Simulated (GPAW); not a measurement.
# How ZnBi absorbs and reflects light

Aim: the dielectric function of ZnBi, and the optical constants that follow from it.

Method: DFT, LDA, plane-wave PAW (GPAW data sets), scalar-relativistic, RPA, optical limit, in GPAW 26.7.0.

### 1. The starting structure

The structure is hexagonal, space group P6_3mc (No. 186). The conventional cell has a = 4.576 Å, b = 4.576 Å, c = 7.377 Å, α = 90.00°, β = 90.00°, γ = 120.00°. Nearest to Bi lie 4 Zn at 2.78 to 2.82 Å. Zn has 4 Bi at 2.78 to 2.82 Å nearest. Farther neighbours are not listed.

### 2. Ground state

The self-consistent density comes first; it also tells whether there is a gap, which decides the occupations and the need for a Drude term.

This step: DFT, LDA, plane-wave PAW (GPAW data sets), scalar-relativistic, ground state (GPAW 26.7.0).

Contents of gs.py:

```python
from ase import Atoms
from ase.dft.bandgap import bandgap
from gpaw import GPAW, PW, FermiDirac

atoms = Atoms(['Bi', 'Bi', 'Zn', 'Zn'],
              cell=[[4.575999999990, 0.000000000000, 0.000000000000],
                    [-2.287999999995, 3.962932247709, 0.000000000000],
                    [0.000000000000, 0.000000000000, 7.377000000000]],
              scaled_positions=[[0.666666666667, 0.333333333333, 0.882000000000],
                                [0.333333333333, 0.666666666667, 0.382000000000],
                                [0.666666666667, 0.333333333333, 0.500000000000],
                                [0.333333333333, 0.666666666667, 0.000000000000]],
              pbc=[True, True, True])
atoms.calc = GPAW(mode=PW(400), xc='LDA', kpts={'size': (6, 6, 3), 'gamma': True},
                  occupations=FermiDirac(0.05), maxiter=150, txt='gs.txt')
print('energy (eV)', atoms.get_potential_energy())
print('Fermi level (eV)', atoms.calc.get_fermi_level())
print('valence electrons', atoms.calc.get_number_of_electrons())
print('gap (eV)', bandgap(atoms.calc, output=None)[0])
print('direct gap (eV)', bandgap(atoms.calc, direct=True, output=None)[0])
atoms.calc.write('gs.gpw')
```

Launch:

```sh
> OMP_NUM_THREADS=1 python gs.py
```

Numbers of over 12 decimals in the logs are rounded to 6 here.

What it wrote:

```text
__  _  _
 | _ |_)|_||  |
 |__||  | ||/\| - 26.7.0

Versions:
  Python: 3.12.14
  ASE:    3.29.0
  Numpy:  2.5.5
  Scipy:  1.18.1
  Libxc:  7.0.0

Input parameters:
  mode=PW(ecut=400.0),
  kpts=MonkhorstPack(size=(6, 6, 3), gamma=True),
  maxiter=150,
  occupations=Occupations(name='fermi-dirac', width=0.05, fixmagmom=False),
  xc=XC(name='LDA')

Diagonalizing LCAO Hamiltonian
Converting LCAO to pw mode

            Bi

        Bi  Zn

        Zn

Atoms  # Å, Bohr magnetons
|   | symbol |         x |        y |        z |    initial magnetic moments |
| 0 |     Bi |  2.288000 | 1.320977 | 6.506514 | ( 0.0000,  0.0000,  0.0000) |
| 1 |     Bi | -0.000000 | 2.641955 | 2.818014 | ( 0.0000,  0.0000,  0.0000) |
| 2 |     Zn |  2.288000 | 1.320977 | 3.688500 | ( 0.0000,  0.0000,  0.0000) |
| 3 |     Zn | -0.000000 | 2.641955 | 0.000000 | ( 0.0000,  0.0000,  0.0000) |

Unit cell  # Å
| periodic |         x |        y |        z |  lengths |     angles |
|      yes |  4.576000 | 0.000000 | 0.000000 | 4.576000 |  90.000000 |
|      yes | -2.288000 | 3.962932 | 0.000000 | 4.576000 |  90.000000 |
|      yes |  0.000000 | 0.000000 | 7.377000 | 7.377000 | 120.000000 |

Number of symmetries: 6
Symmetry operations  # r_c * U_cc + t_c -> r_c
|   | kind |            matrix            |
| 0 |  σ   |  1, 1, 0,  0,-1, 0,  0, 0, 1 |
| 1 |  E   |  1, 0, 0,  0, 1, 0,  0, 0, 1 |
| 2 |  C3  |  0, 1, 0, -1,-1, 0,  0, 0, 1 |
| 3 |  σ   |  0,-1, 0, -1, 0, 0,  0, 0, 1 |
| 4 |  σ   | -1, 0, 0,  1, 1, 0,  0, 0, 1 |
| 5 |  C3  | -1,-1, 0,  1, 0, 0,  0, 0, 1 |

BZ-sampling:
  Number of BZ points: 108
  Number of IBZ points: 17

  Monkhorst-Pack size: [6, 6, 3]
  Monkhorst-Pack shift: [0.083333, 0.083333, 0.0]

K-points  # in reciprocal-cell coordinates
|     |                                coordinates |     weight |
|   0 | (  0.00000000,   0.00000000,   0.00000000) | 0.00925926 |
|   1 | (  0.00000000,   0.00000000,   0.33333333) | 0.01851852 |
|   2 | (  0.16666667,   0.00000000,  -0.33333333) | 0.05555556 |
|   3 | (  0.16666667,   0.00000000,   0.00000000) | 0.05555556 |
|   4 | (  0.16666667,   0.00000000,   0.33333333) | 0.05555556 |
|   5 | (  0.33333333,  -0.16666667,   0.00000000) | 0.05555556 |
|   6 | (  0.33333333,  -0.16666667,   0.33333333) | 0.11111111 |
|   7 | (  0.33333333,   0.00000000,  -0.33333333) | 0.05555556 |
|   8 | (  0.33333333,   0.00000000,   0.00000000) | 0.05555556 |
|   9 | (  0.33333333,   0.00000000,   0.33333333) | 0.05555556 |
| ... |                                            |            |
|  16 | (  0.50000000,   0.50000000,   0.33333333) | 0.05555556 |

Plane wave coefficients: 2444
Cutoff: 400.0 eV

Spin-components: 1 (collinear spins)
Bands:           36
Projectors:      24
Spin-degeneracy: 2
Datatype:        complex128

Parallelization:
  kpt:    1
  domain: 1
  band:   1

Density:
  Valence electrons: 54.0
  Components: 1
  Grid points: [24 24 35]
  Charge: 0.0  # |e|

Potential:
  Grid points: [24 24 35]

species:
  Bi:
    name:    Bismuth
    id:
    Z:       83.0
    valence: 15
    core:    68
    charge:  0.0  # [|e|]
    compensation charges:
      type: gauss
      rc: 0.38  # [Å]
      lmax: 2
    cutoffs:
      filter: 2.23  # [Å]
      core: 2.33  # [Å]
    projectors
    | kind |    occ | energy [eV] | rcut [Å] |
    |   6s |  2.000 |     -14.665 |    1.286 |
    |   6p |  3.000 |      -4.777 |    1.275 |
    |   5d | 10.000 |     -27.225 |    1.349 |
    |    s |        |      12.546 |    1.286 |
    |    p |        |      22.434 |    1.275 |
    |    d |        |      -0.013 |    1.349 |

    Using partial waves for Bi as LCAO basis

  Zn:
    name:    Zinc
    id:
    Z:       30.0
    valence: 12
    core:    18
    charge:  0.0  # [|e|]
    compensation charges:
      type: gauss
      rc: 0.37  # [Å]
      lmax: 2
    cutoffs:
      filter: 2.14  # [Å]
      core: 2.28  # [Å]
    projectors
    | kind |    occ | energy [eV] | rcut [Å] |
    |   4s |  2.000 |      -6.218 |    1.286 |
    |   4p |  0.000 |      -1.230 |    1.270 |
    |   3d | 10.000 |     -10.426 |    1.180 |
    |    s |        |      20.994 |    1.286 |
    |    p |        |      25.981 |    1.270 |
    |    d |        |      16.786 |    1.180 |

    Using partial waves for Zn as LCAO basis

Reference energy: -1266652.498757  # eV

eigensolver:
  PPCG
  Converge bands: occupied
  niter=2

density mixing:
  MSR1-Mixer
  Pratt-step length: 0.05
  Maximum mixing coefficient: 0.75
  Old densities: 10
  SVD Regularization: 0.005
  Good broyden scale: 1.0
  Trust region scale: 1.0
  Backstep threshold: 4.0
  History deletion threshold: 6.0
  Fourier metric: weight=20.0, sigma=0.015

occupation numbers:
  Fermi-Dirac:
    width: 0.0500  # eV

poisson solver:
  ecut: 3200.0  # eV

xc functional:
  name: None

convergence criteria:
- Maximum [total energy] change in last 3 cyles: 0.0005 eV / valence electron
- Maximum integral of absolute [dens]ity change: 0.0001 electrons / valence electron
- Maximum integral of absolute [eigenst]ate change: 4e-08 eV^2 / valence electron
maximum number of iterations: 150

SCF iterations
|iter     |      energy | eigst |  dens |
|iter:   1||  -13.129969 | +0.51 |       |
|iter:   2||  -13.105674 | -1.81 | -1.59 |
|iter:   3||  -12.970413 | -1.76 | -1.62 |
|iter:   4||  -12.974992 | -3.13 | -2.04 |
|iter:   5||  -12.976183c| -3.26 | -2.49 |
|iter:   6||  -12.976935c| -4.01 | -3.10 |
|iter:   7||  -12.976827c| -5.21 | -3.31 |
|iter:   8||  -12.976833c| -6.20 | -4.01c|
|iter:   9||  -12.976835c| -6.73 | -4.47c|
|iter:  10||  -12.976835c| -6.72 | -4.58c|
|iter:  11||  -12.976835c| -8.21c| -5.11c|

Converged in 11 steps
SCF loop duration: 39.168 s (3.561 s/step)
Energy contributions relative to reference atoms: (reference = -1266652.498757)

Energy contributions:
  Kinetic:          13.330406
  Coulomb:         -10.848384
  Zero:             -2.715443
  External:          0.000000
  Xc:              -12.719794
  Entropy:          -0.047240
  Spinorbit:         0.000000
  ----------------------------
  Free energy:     -13.000455
  Extrapolated:    -12.976835

dipole moment: (-0.000015, 0.000011, -7.437707)  # |e|*Ang

Fermi level: 2.799
Eigenvalues  # (at kpt = [0.000, 0.000, 0.000])
| band index |      eig [eV] | occ [0-2] |
|          0 |       -19.473 |     2.000 |
|        ... |               |           |
|         15 |        -4.031 |     2.000 |
|         16 |        -4.031 |     2.000 |
|         17 |        -3.933 |     2.000 |
|         18 |        -3.933 |     2.000 |
|         19 |        -3.920 |     2.000 |
|         20 |        -3.920 |     2.000 |
|         21 |        -3.798 |     2.000 |
|         22 |        -1.366 |     2.000 |
|         23 |         2.937 |     0.120 |
|         24 |         2.937 |     0.120 |
|         25 |         3.239 |     0.000 |
|         26 |         3.933 |     0.000 |
|         27 |         3.997 |     0.000 |
|         28 |         3.997 |     0.000 |
|         29 |         4.079 |     0.000 |
|         30 |         7.156 |     0.000 |
|        ... |               |           |
|         35 |        11.630 |     0.000 |

No gap
No difference between direct/indirect transitions

--- standard output ---
energy (eV) -12.976835
Fermi level (eV) 2.798986
valence electrons 54.0
gap (eV) 0.0
direct gap (eV) 0.0
```

Wall time 42 s (1 thread of Arm Neoverse V1, shared host); peak memory 0.19 GiB.

Read-outs, printed or worked out from the files:

* energy: -12.98 eV
* Fermi energy: 2.799 eV
* electrons: 54

There are states at the Fermi level within the smearing, so the occupations stay smeared and the carriers get a Drude term.

### 3. Bands for the response

At the fixed density, many empty bands are solved on the mesh of the response, since the spectrum sums over them.

This step: DFT, LDA, plane-wave PAW (GPAW data sets), scalar-relativistic, bands at fixed density (GPAW 26.7.0).

Contents of nscf.py:

```python
from ase.dft.bandgap import bandgap
from gpaw import GPAW, FermiDirac

calc = GPAW('gs.gpw').fixed_density(kpts={'size': (12, 12, 6), 'gamma': True}, nbands=95, convergence={'bands': 89},
                                    occupations=FermiDirac(0.05), txt='nscf.txt')
print('gap (eV)', bandgap(calc, output=None)[0])
print('direct gap (eV)', bandgap(calc, direct=True, output=None)[0])
print('top band over the Fermi level (eV)', min(calc.get_eigenvalues(kpt=k)[88] for k in range(len(calc.get_ibz_k_points()))) - calc.get_fermi_level())
calc.write('full.gpw', mode='all')
```

Launch:

```sh
> OMP_NUM_THREADS=1 python nscf.py
```

What it wrote:

```text
Diagonalizing LCAO Hamiltonian
Converting LCAO to pw mode
convergence criteria:
- Maximum integral of absolute [eigenst]ate change: 4e-08 eV^2 / valence electron
maximum number of iterations: 150

SCF iterations
|iter     |      energy | eigst |  dens |
|iter:   1||             | +3.66 |       |
|iter:   2||             | +2.73 |       |
|iter:   3||             | +2.01 |       |
|iter:   4||             | +1.24 |       |
|iter:   5||             | +0.67 |       |
|iter:   6||             | -0.01 |       |
|iter:   7||             | -0.53 |       |
|iter:   8||             | -1.19 |       |
|iter:   9||             | -1.73 |       |
|iter:  10||             | -2.38 |       |
|iter:  11||             | -2.94 |       |
|iter:  12||             | -3.55 |       |
|iter:  13||             | -4.09 |       |
|iter:  14||             | -4.65 |       |
|iter:  15||             | -5.15 |       |
|iter:  16||             | -5.69 |       |
|iter:  17||             | -6.20 |       |
|iter:  18||             | -6.73 |       |
|iter:  19||             | -7.16 |       |
|iter:  20||             | -7.58c|       |
SCF steps: 20
  __  _  _
 | _ |_)|_||  |
 |__||  | ||/\| - 26.7.0

Versions:
  Python: 3.12.14
  ASE:    3.29.0
  Numpy:  2.5.5
  Scipy:  1.18.1
  Libxc:  7.0.0

Input parameters:
  mode=PW(ecut=400.0),
  convergence={'bands': 89},
  gpts=array([24, 24, 35]),
  kpts=MonkhorstPack(size=(12, 12, 6), gamma=True),
  maxiter=150,
  nbands=95,
  occupations=Occupations(name='fermi-dirac', width=0.05, fixmagmom=False),
  parallel={},
  xc=XC(name='LDA')

--- standard output ---
gap (eV) 0.0
direct gap (eV) 0.0
top band over the Fermi level (eV) 29.152686
```

The job ended after 18 min (1 thread; peak memory 0.6 GiB).

(Continued in part 2 of 2.)

[Machine, clock and banner lines and Python warnings are left out of the logs.]

[Logs are printed without paths, hosts, clocks, repeated set-up lines and the standing remarks that a program may print on its own settings, such as how far it seeks lower states.]

[Hosts, paths, dates, database ids (printed as entryN), source tags and the programs' standing remarks are cut or masked in the printed files.]
